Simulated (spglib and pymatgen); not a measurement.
NiGe₂Pd in Pmc2₁

Space group Pmc2₁ (No. 26); a = 3.5587 Å, b = 6.0800 Å, c = 5.5904 Å, α = β = γ = 90.00°

| atom | site | symmetry | x | y | z |
|---|---|---|---|---|---|
| Ni | 2b | m.. | 0.5000 | 0.0550 | 0.4934 |
| Ge | 2b | m.. | 0.5000 | 0.6857 | 0.3160 |
| Ge | 2a | m.. | 0.0000 | 0.1444 | 0.1890 |
| Pd | 2a | m.. | 0.0000 | 0.5667 | 0.0016 |

Question: Expand the sites to the full conventional cell.

Answer: 8 atoms, in fractional coordinates:

```csv
atom,x,y,z
Ni,0.5000,0.0550,0.4934
Ni,0.5000,0.9450,0.9934
Ge,0.5000,0.3143,0.8160
Ge,0.5000,0.6857,0.3160
Ge,0.0000,0.1444,0.1890
Ge,0.0000,0.8556,0.6890
Pd,0.0000,0.4333,0.5016
Pd,0.0000,0.5667,0.0016
```

Structure: Materials Project mp-1220080, relaxed with DFT. (spglib and pymatgen; tolerance 0.01 Å.)
